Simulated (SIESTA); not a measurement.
Band structure of InAs (P1, 2 atoms in the cell).

```yaml
crystal:
  lattice:
    - [0.00000, 3.05356, 3.05356]
    - [3.05356, 0.00000, 3.05356]
    - [3.05356, 3.05356, 0.00000]
  atoms:
    - { symbol: In, position: [0.75188, 0.75550, 0.74800] }
    - { symbol: As, position: [0.99812, 0.99450, 0.00200] }
```

Method of the run: SIESTA with GGA PBE, numerical atomic orbitals DZP, PseudoDojo PBE standard norm-conserving potentials (rewritten from UPF to PSML).

Settings: XC.functional = GGA; XC.authors = PBE; potentials = PseudoDojo PBE standard; PAO.BasisSize = DZP; PAO.EnergyShift = 0.01 Ry; MeshCutoff = 350 Ry; kgrid.MonkhorstPack = 6 6 6; OccupationFunction = MP; OccupationMPOrder = 0; ElectronicTemperature = 1160.45 K; MaxSCFIterations = 150; SCF.Mixer.Method = Pulay; SCF.Mixer.Weight = 0.1; SCF.Mixer.History = 8.

The starting cell comes from a database of computed structures (which also holds hypothetical and non-ambient phases and stackings), without a prior relaxation at this level. Its atoms were displaced at random from the sites of space group no. 216. Values carry the incompleteness of an atom-centred basis.

Task: Predict the gap along the standard path and the places of the band edges.

Result: The gap along the path is 0.04 eV, from a point between K and Γ to Γ; the smallest direct gap on it is 0.10 eV.

Levels in eV from the top of the valence band on the path, bands 11 to 15:
| point | 11 | 12 | 13 | 14 | 15 |
|---|---|---|---|---|---|
| Γ | -11.73 | -0.27 | -0.17 | -0.06 | 0.04 |
| X | -9.88 | -5.83 | -2.34 | -2.33 | 1.62 |
| W | -9.83 | -5.69 | -2.97 | -2.82 | 4.17 |
| K | -9.88 | -5.74 | -3.30 | -1.91 | 2.31 |
| L | -10.35 | -5.87 | -1.09 | -0.96 | 1.03 |
| U | -9.90 | -5.70 | -3.24 | -1.97 | 2.21 |

Higher empty bands are left out: an atom-centred basis made for the valence describes them poorly.
